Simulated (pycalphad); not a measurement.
An equivalent pycalphad script:

```python
from pycalphad import Database, equilibrium, calculate, variables as v
import numpy as np
db = Database('COST507.tdb')
comps = ['MG', 'ZN', 'CU', 'VA']
phases = ['BCC_B2', 'CUMG2', 'CUZN_GAMMA', 'FCC_A1', 'HCP_A3', 'HCP_ZN', 'LAVES_C14', 'LAVES_C15', 'LAVES_C36', 'LIQUID', 'MG2ZN11', 'MG2ZN3', 'MG7ZN3', 'MGZN', 'MGZN2']
eq = equilibrium(db, comps, phases, {v.X('ZN'): 0.0129, v.X('CU'): 0.0452, v.T: np.arange(1050, 349, -25), v.P: 101325, v.N: 1}, output=['HM', 'SM'])
```

All values are pycalphad results on the COST 507 light-alloy database (1999) (1 atm), not direct measurements. The database dates from 1999; later assessments differ in places, in temperatures and in the compounds included. Amounts are mole fractions of atoms. Diffusion is slow at the low end, where real alloys seldom reach equilibrium.

Results at three of the temperatures:

```
T = 925.00 K, P = 101325 Pa, N = 1 mol of atoms
G = -44640 J/mol, H = 24886 J/mol, S = 75.16 J/(mol K)  (SER reference)
chemical potentials (J/mol): Mg -41994, Zn -97235, Cu -84759
phase             fraction      x(Mg)      x(Zn)      x(Cu)
LIQUID              1.0000     0.9419     0.0129     0.0452
```

```
T = 550.00 K, P = 101325 Pa, N = 1 mol of atoms
G = -21825 J/mol, H = 5104 J/mol, S = 48.96 J/(mol K)  (SER reference)
chemical potentials (J/mol): Mg -20171, Zn -51065, Cu -47946
phase             fraction      x(Mg)      x(Zn)      x(Cu)
HCP_A3              0.8637     0.9978     0.0022   2.21e-05
CUMG2               0.1037     0.6667       none     0.3333
LAVES_C15           0.0325     0.3344     0.3395     0.3261
```

```
T = 500.00 K, P = 101325 Pa, N = 1 mol of atoms
G = -19442 J/mol, H = 3723 J/mol, S = 46.33 J/(mol K)  (SER reference)
chemical potentials (J/mol): Mg -17795, Zn -47762, Cu -45671
phase             fraction      x(Mg)      x(Zn)      x(Cu)
HCP_A3              0.8631     0.9985     0.0015   7.08e-06
CUMG2               0.1032     0.6667       none     0.3333
LAVES_C15           0.0336     0.3339     0.3458     0.3203
```

Changes of the phase set, refined by bisection:

| T (°C) | phases above | phases below |
|---|---|---|
| 600.7 | LIQUID | HCP_A3 + LIQUID |
| 466.2 | HCP_A3 + LIQUID | CUMG2 + HCP_A3 + LIQUID |
| 439 ± 1 | CUMG2 + HCP_A3 + LIQUID | CUMG2 + HCP_A3 + LAVES_C15 |

Database names, with the compositions (at.%) that they take in these runs: CUMG2: Mg 67 Cu 33; LAVES_C15: Zn 32-36 Mg 33 Cu 30-34. HCP_A3 is hcp. An entry "none" or "no" means that the model of the phase leaves that element out.
